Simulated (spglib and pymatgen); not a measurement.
## KMnF3: one structure

```yaml
crystal:
  lattice:
    - [-2.95429, 2.95429, 4.18313]
    - [2.95429, -2.95429, 4.18313]
    - [2.95429, 2.95429, -4.18313]
  atoms:
    - { symbol: K, position: [0.75000, 0.25000, 0.50000] }
    - { symbol: K, position: [0.25000, 0.75000, 0.50000] }
    - { symbol: Mn, position: [0.00000, 0.00000, 0.00000] }
    - { symbol: Mn, position: [0.50000, 0.50000, 0.00000] }
    - { symbol: F, position: [0.76005, 0.26005, 0.02010] }
    - { symbol: F, position: [0.23995, 0.73995, 0.97990] }
    - { symbol: F, position: [0.26005, 0.23995, 0.50000] }
    - { symbol: F, position: [0.73995, 0.76005, 0.50000] }
    - { symbol: F, position: [0.75000, 0.75000, 0.00000] }
    - { symbol: F, position: [0.25000, 0.25000, 0.00000] }
```

Q: Compute the reciprocal basis b1, b2, b3 (a_i·b_j = 2π δ_ij).

A: rows in 1/Å:
```
0.0000  1.0634  0.7510
1.0634  0.0000  0.7510
1.0634  1.0634  0.0000
```

Zone volume 1.699 Å⁻³.

Q: Reduce the Γ-centred 8×8×8 Monkhorst–Pack mesh by symmetry and time reversal: how many points are left?

A: 59 of 512.

Q: Which high-symmetry points and path would a band plot use?

A: This is not unique; one that fits is the path of Hinuma et al. (seekpath, lattice type tI2): Γ–X, X–P, P–N, N–Γ, Γ–M, M–S, S_0–Γ, X–R, G–M.

```tsv
point	k1	k2	k3
Γ	0.0000	0.0000	0.0000
X	0.0000	0.0000	0.5000
P	0.2500	0.2500	0.2500
N	0.0000	0.5000	0.0000
M	0.5000	0.5000	-0.5000
S	0.3747	0.6253	-0.3747
S_0	-0.3747	0.3747	0.3747
R	-0.2494	0.2494	0.5000
G	0.5000	0.5000	-0.2494
```

Structure: Materials Project mp-1180746, relaxed with DFT. Worked out with spglib and pymatgen to 0.01 Å.
